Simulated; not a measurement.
# Photoemission of amorphous SiCO, part 3 of 3

Wanted: XPS lines and valence band of amorphous SiCO, from a random start taken through short hot and cool dynamics.

DFT, LDA, plane-wave PAW, default files, scalar-relativistic.

So far. Step 7 (Valence states): The largest force component on a free atom is 0.029 eV/Å, so the atoms are at rest for these settings too.

## 8. Core levels by total-energy differences

XPS shifts tell sites apart. Each chosen atom gets a core hole in a self-consistent pass of its own.

Input file input.yaml:

```yaml
crystal:
  lattice:
    - [8.400328157, 0.0, 0.0]
    - [0.0, 8.400328157, 0.0]
    - [0.0, 0.0, 8.400328157]
  atoms:
    - { symbol: Si_h, position: [0.3704834498, 0.3596664622, 0.2448592702] }
    - { symbol: Si_h, position: [0.4277987739, 0.999192626, 0.4335797413] }
    - { symbol: Si, position: [0.6239676288, 0.4303253403, 0.7262080883] }
    - { symbol: Si, position: [0.2060984942, 0.0727289048, 0.7776653857] }
    - { symbol: Si, position: [0.8196236305, -0.098004892, 0.258129619] }
    - { symbol: Si, position: [0.0664496373, 0.073348738, 0.5135993724] }
    - { symbol: Si, position: [0.5998035499, 0.4910000244, 0.0208915792] }
    - { symbol: Si, position: [0.9236217929, 0.4858712898, 0.5567659308] }
    - { symbol: Si, position: [0.443984824, 0.1477122341, 0.9192912113] }
    - { symbol: Si, position: [0.6031792326, 0.891990428, 0.9523553396] }
    - { symbol: Si, position: [0.5391111098, 0.7694438552, 0.5801304012] }
    - { symbol: Si, position: [0.8097031738, 0.7538166817, 0.5084187846] }
    - { symbol: Si, position: [0.2662856512, 0.8025795535, 0.8111861596] }
    - { symbol: Si, position: [0.8680256996, 0.7126863158, 0.0631428077] }
    - { symbol: O_h, position: [0.4747952362, 0.5966485857, 0.4986708436] }
    - { symbol: O_h, position: [0.1820752842, 0.7528161434, -0.0169938082] }
    - { symbol: O, position: [0.1700067938, 0.7053012736, 0.6718166961] }
    - { symbol: O, position: [0.2380268885, 1.0364095781, 0.4200434386] }
    - { symbol: O, position: [0.1659693835, 0.1643537665, 0.101844143] }
    - { symbol: O, position: [0.9449906268, 0.0783677375, 0.99082157] }
    - { symbol: O, position: [0.0957152183, 0.5034871241, -0.0540726952] }
    - { symbol: O, position: [0.7739359776, 0.5447788589, 1.0887252892] }
    - { symbol: O, position: [0.4806165646, 0.4997192613, 0.1708312025] }
    - { symbol: O, position: [0.7823304112, 0.814131007, 0.9154364268] }
    - { symbol: O, position: [0.5157547442, 0.1665182686, 0.4912586601] }
    - { symbol: O, position: [0.8188771484, 0.4229446944, 0.7056856557] }
    - { symbol: O, position: [0.4776906811, 0.9631609614, 0.2451019208] }
    - { symbol: O, position: [-0.1228686662, 0.2528267177, 0.3184547842] }
    - { symbol: C_h, position: [0.5685389015, 0.3167471589, 0.8961051719] }
    - { symbol: C_h, position: [0.5522707699, 0.6026426632, 0.8413609687] }
    - { symbol: C, position: [0.4842762992, 0.7554870327, 0.8045227624] }
    - { symbol: C, position: [0.9110325494, -0.0674054369, 0.4553424515] }
    - { symbol: C, position: [0.6119300413, 0.9112300854, 0.1780672139] }
    - { symbol: C, position: [-0.0460999296, 0.2826961259, 0.4345210127] }
    - { symbol: C, position: [0.4770491564, 0.3167354887, 0.4378808538] }
    - { symbol: C, position: [0.0705520232, 0.6363585811, -0.008134214] }
    - { symbol: C, position: [0.0841243599, 0.1045300414, -0.0284824469] }
    - { symbol: C, position: [0.5196968293, 0.4423197028, 0.5317821766] }
    - { symbol: C, position: [0.1736040353, 0.5472539313, 0.437715897] }
    - { symbol: C, position: [0.3208036408, 0.2031050203, 0.0936687557] }
    - { symbol: C, position: [0.1987727632, 0.4646437237, 0.3173275347] }
    - { symbol: C, position: [0.1153643091, 0.5874393059, 0.5839723019] }
kpoints:
  mp_grid: { grid: [2, 2, 2] }
scf:
  occupations: { method: fermi_dirac, width: 0.03 }
  n_extra_bands: 29
hamiltonian:
  xc: lda
  pseudopotentials: { kind: paw }
output:
  forces: true
  core_levels:
    shells: { Si_h: "2p", O_h: "1s", C_h: "1s" }
    counted_from: conduction_bottom
    add_spin: false
```

Run with:

```console
dft run input.yaml --threads 8 --pin off --max-ram 40960MiB --backend cuda --events-out ev --progress --plain --runs-dir out
```

The job ended after 6 s (1 × NVIDIA GB200 with 8 threads of Arm Neoverse V2, shared host; peak memory 1.5 GiB).

Levels are total-energy differences with one electron taken from the core. The electron stays in the lowest empty state, so these are excitation energies, not binding energies. The hole's nearest image is 8.4 Å away, and the holes carry no spin, so absolute levels are rough.

```csv
atom,region,shell,level (eV),shift (eV),"potential at nucleus, shift (V)",j lines (eV),doubts
Si1,-,2p,100.07,-1.33,-1.53,100.48 / 99.87,-
Si2,-,2p,101.40,+0.00,+0.00,101.81 / 101.19,-
O15,-,1s,526.86,-0.40,+0.16,-,-
O16,-,1s,527.26,+0.00,+0.00,-,-
C29,-,1s,277.91,-0.72,-0.81,-,-
C30,-,1s,278.63,+0.00,+0.00,-,-
```

Levels of p, d and f shells are means over their two j lines, weighted by degeneracy; the splitting comes from the atom's own solve. Shifts count from the last listed atom of each element. With the electron kept in the cell, its attraction to the hole differs by site and enters these shifts. A higher potential at the nucleus binds core electrons more tightly, so that column is a rough initial-state shift.

The Si 2p lines of the listed atoms alone (other atoms of the cell aren't counted), as Gaussians 0.3 eV wide, no depth weighting. The intensity by Si 2p level; read off at these points:

| Si 2p level (eV) | intensity (%) |
| --- | --- |
| 99.20 | 1.3e-4 |
| 99.40 | 0.126 |
| 99.60 | 11.4 |
| 99.80 | 87.3 |
| 99.87 | 99.8 |
| 100.00 | 57.5 |
| 100.20 | 7.94 |
| 100.40 | 41.4 |
| 100.47 | 49.8 |
| 100.60 | 31.6 |
| 100.80 | 2.94 |
| 101.00 | 31.7 |
| 101.20 | 99.8 |
| 101.40 | 27.3 |
| 101.60 | 14.3 |
| 101.80 | 49.9 |
| 102.00 | 15.6 |
| 102.20 | 0.425 |
| 102.40 | 9.7e-4 |

The O 1s lines of the listed atoms alone (other atoms of the cell aren't counted), as Gaussians 0.3 eV wide, no depth weighting. The intensity by O 1s level; read off at these points:

```
O 1s level (eV)  intensity (%)
         526.30        0.00674
         526.40          0.154
         526.50           1.90
         526.60           12.7
         526.70           45.8
         526.80           89.5
         526.87           99.8
         526.90           96.0
         527.00           65.8
         527.10           61.1
         527.20           91.1
         527.25           99.8
         527.30           95.1
         527.40           55.1
         527.50           17.3
         527.60           2.95
         527.70          0.271
         527.80         0.0135
         527.90         3.6e-4
```

The C 1s lines of the listed atoms alone (other atoms of the cell aren't counted), as Gaussians 0.5 eV wide, no depth weighting. Intensity against C 1s level; read off at these points:

| C 1s level (eV) | intensity (%) |
| --- | --- |
| 277.00 | 0.00968 |
| 277.10 | 0.0655 |
| 277.20 | 0.356 |
| 277.30 | 1.54 |
| 277.40 | 5.39 |
| 277.50 | 15.0 |
| 277.60 | 33.6 |
| 277.70 | 60.2 |
| 277.80 | 86.5 |
| 277.90 | 99.7 |
| 277.92 | 100.0 |
| 278.00 | 92.9 |
| 278.10 | 72.2 |
| 278.20 | 53.1 |
| 278.30 | 49.2 |
| 278.40 | 63.1 |
| 278.50 | 85.2 |
| 278.60 | 99.3 |
| 278.62 | 100.0 |
| 278.70 | 94.2 |
| 278.80 | 71.9 |
| 278.90 | 44.0 |
| 279.00 | 21.6 |
| 279.10 | 8.46 |
| 279.20 | 2.67 |
| 279.30 | 0.672 |
| 279.40 | 0.135 |
| 279.50 | 0.0220 |
| 279.60 | 0.00283 |

## 9. What came out

| Item | Value |
| --- | --- |
| strongest listed peak within 13 eV of the zero, at 1486.7 eV | 11.1 eV binding, led by Si 3s |
| strongest listed peak within 13 eV of the zero, at 21.2 eV | 4.6 eV binding, mostly O 2p |
| spread of the Si level over the listed sites | 1.33 eV |
| spread of the O level over the listed sites | 0.40 eV |
| spread of the C level over the listed sites | 0.72 eV |

Over the listed sites the core levels spread as follows: Si 1.33 eV, O 0.40 eV and C 0.72 eV. Among the sites run, the most bound Si 2p level is that of Si2, bonded to 3 O and 1 Si; the least bound, 1.33 eV shallower, that of Si1, bonded to 3 C and 1 O. That is the order that electronegative neighbours give as a rule, though screening of the hole enters too. Among the sites run, the most bound O 1s level is that of O16, bonded to 1 Si and 1 C; the least bound, 0.40 eV shallower, that of O15, bonded to 1 Si and 1 C. These are excitation energies with the electron kept in the cell, so its attraction to the hole, which differs by site, enters the order. At 21.2 eV the valence spectrum has its highest listed peaks within 10.8 eV at 4.0 eV (O 2p), 4.6 eV (O 2p), 6.0 eV (O 2p), 6.9 eV (O 2p) and 7.4 eV (O 2p). At 1486.7 eV the valence spectrum has its highest listed peaks within 25.2 eV at 19.7 eV (O 2s), 20.5 eV (O 2s), 21.7 eV (O 2s), 22.5 eV (O 2s) and 23.1 eV (O 2s). The shell named is the one with most of the intensity, cross sections included, not always the one with most states there. In the main run, from 1486.7 eV towards hard X-rays the Si 3s share grows by 10 points, as its cross section falls more slowly with photon energy than those of the shells it gains on. The spectra rest on a 2×2×2 mesh, so closely spaced maxima can be ripples of the mesh. The dynamics last under a picosecond in a cell of a few dozen atoms, so the model holds more coordination defects than a real glass, and only a few sites got holes. The model has no clear gap, though such a glass is an insulator or semiconductor: dangling, strained and miscoordinated bonds left by the fast quench fill it, and the semilocal gap is too small to begin with.

[Logs are printed without paths, hosts, clocks, repeated set-up lines and the standing remarks that a program may print on its own settings, such as how far it seeks lower states.]

[Hosts, paths, dates, database ids (printed as entryN), source tags and the programs' standing remarks are cut or masked in the printed files.]

[Maps of the electrostatic potential energy from the program leave out the sawtooth potential of an applied field or a dipole correction, so their vacuum need not be flat; work functions include it.]
